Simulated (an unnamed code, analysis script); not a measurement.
# MnAs: spin spirals and exchange, part 2 of 2

Aim: the energy of MnAs as its moments wind into spirals of wavevector q.

unnamed code; PBEsol, PAW set soft_1 (files made for PBE).

So far. Step 6 (q = (0, 0, 0)): The largest moment is 3.11 μB, against 3.11 μB in the collinear run. Step 7 (q = (0, 0, 0.5)): The energy of the cell lies 75.8 meV above that at q = 0, and the largest moment is 2.97 μB against 3.11 μB.

The database entry behind the starting cell differs from later determinations by our own check (0.1 to 0.3 % short, probably kX units), so it need not match the best structure at ambient conditions.

## 8. q = (0.167, 0, 0)

Level of this step: unnamed-code DFT, spin spiral by the generalised Bloch theorem, no spin-orbit coupling; PBEsol, PAW set soft_1; PAW set soft_1 (unnamed code).

Input file input.yaml:

```yaml
crystal:
  lattice:
    - [3.71, 0.0, 0.0]
    - [-1.855, 3.212954248, 0.0]
    - [0.0, 0.0, 5.691]
  atoms:
    - { symbol: Mn, position: [0.0, 0.0, 0.0], spin: 3.11, spin_axis: [1.0, 0.0, 0.0] }
    - { symbol: Mn, position: [0.0, 0.0, 0.5], spin: 3.11, spin_axis: [1.0, 0.0, 0.0] }
    - { symbol: As, position: [0.3333333333, 0.6666666667, 0.25] }
    - { symbol: As, position: [0.6666666667, 0.3333333333, 0.75] }
kpoints:
  mp_grid: { grid: [12, 12, 8] }
hamiltonian:
  xc: pbesol
  pseudopotentials: { kind: paw, paw: { folder: soft_1 }, xc_functional: pbe }
scf:
  occupations: { method: fermi_dirac, width: 0.05 }
  max_iter: 120
  convergence: { dr2_threshold: 1.0e-08 }
  lower_state_search: "off"
basis:
  ecutwfc: 420.0
magnetization:
  noncollinear: true
  spin_spiral: { q: [0.16666667, 0.0, 0.0] }
  spin_locking: { lock_directions: true }
checkpoint:
  read: start
```

On the command line:

```console
$ dft run input.yaml --threads 2 --pin off --max-ram 4096MiB --backend cpu --events-out ev --progress --plain --runs-dir out
```

Numbers of over 12 decimals in the logs are rounded to 6 here.

Output:

```text
[...]
Crystal: 4 atoms, lattice volume = 67.837 Å³
Basis set: ecut = 420 eV, 1339 PW (Γ)
Bands: 72, of which v1, the nominal top of the filled ones, is band 60 counted from 1 (59 counted from 0)
Symmetry: 1 space group operations
k-points: 580 of 1152
[...]
1     per_site_axis  ê (+1.000, +0.000, +0.000) ≥0.00  (+3.042, -0.000, +0.000)  2.02e-7      (+0.0e0, -4.0e-7, +0.0e0)  1.000  0    yes
Free energy (F): -17364.128124 eV
[...]
Internal energy: -17364.105262 eV  (E = F + TS)
E sigma→0 (E₀):  -17364.116693 eV
Entropy (-TS):   -0.022862 eV (-5.715 meV/atom)
Fermi energy:    12.717339 eV
[...]
[key lines of the parts left out:]
SCF converged after 10 iterations
Magnetization: |M| = 6.0464 μB,  M = (+6.0464, -0.0000, +0.0000) μB
```

Run time: 10 min. Hardware: 2 threads of Arm Neoverse V1, shared host; peak memory 3.6 GiB.

The energy of the cell lies 48.4 meV above that at q = 0, and the largest moment is 3.04 μB against 3.11 μB.

## 9. q = (0.333, 0, 0.5)

input.yaml: that of step 8 with these lines changed.

```diff
@@ -24,3 +24,3 @@
   noncollinear: true
-  spin_spiral: { q: [0.16666667, 0.0, 0.0] }
+  spin_spiral: { q: [0.33333333, 0.0, 0.5] }
   spin_locking: { lock_directions: true }
```

Output:

```text
[...]
Crystal: 4 atoms, lattice volume = 67.837 Å³
Basis set: ecut = 420 eV, 1339 PW (Γ)
Bands: 72, of which v1, the nominal top of the filled ones, is band 60 counted from 1 (59 counted from 0)
Symmetry: 1 space group operations
k-points: 580 of 1152
[...]
1     per_site_axis  ê (+1.000, +0.000, +0.000) ≥0.00  (+3.004, -0.000, +0.000)  4.51e-6      (+0.0e0, -9.0e-6, +0.0e0)  1.000  0    yes
Free energy (F): -17364.035142 eV
[...]
Internal energy: -17364.010355 eV  (E = F + TS)
E sigma→0 (E₀):  -17364.022749 eV
Entropy (-TS):   -0.024787 eV (-6.197 meV/atom)
Fermi energy:    12.665309 eV
[...]
[key lines of the parts left out:]
SCF converged after 13 iterations
Magnetization: |M| = 5.8065 μB,  M = (+5.8065, +0.0000, +0.0000) μB
```

Elapsed: 13 min, on 2 threads; peak memory 3.6 GiB; 26 min of CPU time.

The energy of the cell lies 141 meV above that at q = 0, and the largest moment is 3.00 μB against 3.11 μB.

## 10. q = (0.5, 0, 0.5)

input.yaml: that of step 9 with these lines changed.

```diff
@@ -24,3 +24,3 @@
   noncollinear: true
-  spin_spiral: { q: [0.33333333, 0.0, 0.5] }
+  spin_spiral: { q: [0.5, 0.0, 0.5] }
   spin_locking: { lock_directions: true }
```

Output:

```text
[...]
Crystal: 4 atoms, lattice volume = 67.837 Å³
Basis set: ecut = 420 eV, 1339 PW (Γ)
Bands: 72, of which v1, the nominal top of the filled ones, is band 60 counted from 1 (59 counted from 0)
Symmetry: 1 space group operations
k-points: 580 of 1152
[...]
1     per_site_axis  ê (+1.000, +0.000, +0.000) ≥0.00  (+3.018, -0.000, +0.000)  9.16e-6      (+0.0e0, -1.8e-5, +0.0e0)  1.000  0    yes
Free energy (F): -17363.974619 eV
[...]
Internal energy: -17363.939611 eV  (E = F + TS)
E sigma→0 (E₀):  -17363.957115 eV
Entropy (-TS):   -0.035008 eV (-8.752 meV/atom)
Fermi energy:    12.625445 eV
[...]
[key lines of the parts left out:]
SCF converged after 11 iterations
Magnetization: |M| = 5.6663 μB,  M = (+5.6663, -0.0000, +0.0000) μB
```

Run time: 12 min. Hardware: 2 threads; peak memory 3.6 GiB; 24 min of CPU time.

The energy of the cell lies 202 meV above that at q = 0, and the largest moment is 3.02 μB against 3.11 μB.

The other 5 runs of this kind were made alike; their results stand in the table below.

## 11. Side runs that gave no result

| changed | outcome |
| --- | --- |
| none (memory cap of the command) | refused or stopped by the program |

## 12. E(q)

```
q (reciprocal lattice)  path length (1/Å)  E(q) − E(0) (meV a magnetic atom)  |m| Mn no. 1 (μB)  |m| Mn no. 2 (μB)
             (0, 0, 0)              0.000                               0.00               3.11               3.11
         (0.167, 0, 0)              0.326                              24.21               3.04               3.04
         (0.333, 0, 0)              0.652                              57.88               2.97               2.97
           (0.5, 0, 0)              0.978                              67.97               2.96               2.96
     (0.333, 0.333, 0)              1.542                              71.39               2.98               2.98
     (0.167, 0.167, 0)              2.107                              51.14               2.98               2.98
             (0, 0, 0)              2.671                               0.00               3.11               3.11
           (0, 0, 0.5)              3.223                              37.89               2.97               2.97
       (0.167, 0, 0.5)              3.549                              41.95               2.99               2.98
       (0.333, 0, 0.5)              3.875                              70.70               2.99               3.00
         (0.5, 0, 0.5)              4.201                             100.96               3.02               3.02
```

## 13. Outcome

```yaml
lowest_point_of_the_path: q = 0
highest_point: 101 meV a magnetic atom
```

In words: No spiral that was run lies below the ferromagnetic state at q = 0, and winding the moments costs up to 101 meV a magnetic atom. The moments change by at most 5 % from their size at q = 0, so they are nearly rigid. Computed site moments are spin alone, inside a sphere; measured ones hold the orbital part and are lowered by fluctuations. Where the measured value is a saturation moment an atom, the cell's net moment is the closer match: 3.10 μB a magnetic atom. No spin model is given, since this treatment keeps to cells with one magnetic atom. States with other phases between the sublattices can lie lower than any point of this path. The 10 spiral runs took 1.9 h of wall time, added up. Energies are free energies at a smearing of 0.05 eV, and with partly filled levels differences shift, at times strongly, as the smearing goes to zero. In doubt: the program's search for lower states was switched off, so a lower magnetic state than those reached may exist.

Comparison with the measured values:

| quantity | measured | PBEsol, PAW set soft_1 (files made for PBE) |
| --- | --- | --- |
| moment (Mn) (μB) | 3.4 | 3.11 (-8.5 %) |

Measured values from arxiv:2408.07781 (2024).

**Verdict.** The moment is off by -8.5 %. No cell relaxation is part of this session.

[Logs and program files are shortened in this print: banners, set-up blocks, solver, clock and traceback lines can be left out without a mark of their own.]

[Logs are printed without paths, hosts, clocks, repeated set-up lines and the standing remarks that a program may print on its own settings, such as how far it seeks lower states.]

[Hosts, paths, dates, database ids (printed as entryN), source tags and the programs' standing remarks are cut or masked in the printed files.]
